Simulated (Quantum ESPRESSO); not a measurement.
```yaml
crystal:
  lattice:
    - [2.34059, 1.35134, 7.57533]
    - [-2.34059, 1.35134, 7.57533]
    - [0.00000, -2.70268, 7.57533]
  atoms:
    - { symbol: Ba, position: [0.75860, 0.75860, 0.75860] }
    - { symbol: Ba, position: [0.24140, 0.24140, 0.24140] }
    - { symbol: P, position: [0.50000, 0.50000, 0.50000] }
    - { symbol: Cl, position: [0.00000, 0.00000, 0.00000] }
```
Geometry: a computed entry of the Materials Project; it was not checked against measured cells. It is Ba2PCl in R-3m; whether this form has been observed was not checked. Stability against distortions was not tested.

A lattice sum over point charges, one formal value an element (Ba +2, P -3, Cl -1), with no Sternheimer factor, costs far less than a self-consistent run. Taken along the main axis of each site's self-consistent tensor, it gives:

```json
[
 {"site": "Ba (atoms 1, 2)", "V along that axis, point charges (a.u.)": "0.005"},
 {"site": "P (atom 3)", "V along that axis, point charges (a.u.)": "0.005"},
 {"site": "Cl (atom 4)", "V along that axis, point charges (a.u.)": "-0.008"}
]
```

Problem. How do the values of a PBE PAW density (pw.x of a modified build of Quantum ESPRESSO, JTH datasets) with the all-electron reconstruction of Petrilli and co-workers compare?

Solution. 
```
site  Vzz, PAW (a.u.)  PAW over point charges
----  ---------------  ----------------------
Ba              0.496                      96
P               0.098                      20
Cl             -0.101                      13
```
  Cores are frozen. Against all-electron runs on small test molecules, this scheme's |Vzz| missed by −3 to −9 % on Cl. Ba, P had no test against all-electron runs. Spin–orbit coupling is left out, a limit on Ba.
